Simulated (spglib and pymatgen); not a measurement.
**Nd$_{3}$(CuGe)$_{4}$: a form to analyse**

```
CELL_PARAMETERS angstrom
     -2.15618     3.35155     7.13220
      2.15618    -3.35155     7.13220
      2.15618     3.35155    -7.13220
ATOMIC_POSITIONS crystal
  Nd 0.36664 0.86664 0.50000
  Nd 0.63336 0.13336 0.50000
  Nd 0.00000 0.00000 0.00000
  Cu 0.35059 0.66576 0.68483
  Cu 0.64941 0.33424 0.31517
  Cu 0.98093 0.66576 0.31517
  Cu 0.01907 0.33424 0.68483
  Ge 0.31205 0.50000 0.81205
  Ge 0.68795 0.50000 0.18795
  Ge 0.21632 0.21632 0.00000
  Ge 0.78368 0.78368 0.00000
```

Question: Give the reciprocal lattice vectors (with 2π) and the volume of the Brillouin zone.

Answer: rows in 1/Å:
```
0.0000  0.9374  0.4405
1.4570  0.0000  0.4405
1.4570  0.9374  0.0000
```

Zone volume 1.203 Å⁻³.

Question: How many irreducible k-points remain of a Γ-centred 6×6×6 mesh, with time reversal?

Answer: 46 of 216.

Question: Which high-symmetry points and path would a band plot use?

Answer: This is not unique; one that fits is the path of Hinuma et al. (seekpath, lattice type oI1): Γ–X, X–F_2, Σ_0–Γ, Γ–Y_0, U_0–X, Γ–R, R–W, W–S, S–Γ, Γ–T, T–W.

```csv
point,k1,k2,k3
Γ,0.0000,0.0000,0.0000
X,0.5000,0.5000,-0.5000
F_2,0.2728,0.7272,-0.2728
Σ_0,-0.2728,0.2728,0.2728
Y_0,0.3052,-0.3052,0.3052
U_0,0.6948,0.3052,-0.3052
R,0.0000,0.5000,0.0000
W,0.2500,0.2500,0.2500
S,0.5000,0.0000,0.0000
T,0.0000,0.0000,0.5000
```

The structure is the DFT-relaxed one (GGA, GGA+U or r2SCAN) of Materials Project entry mp-505292. By spglib and pymatgen, symprec 0.01 Å.
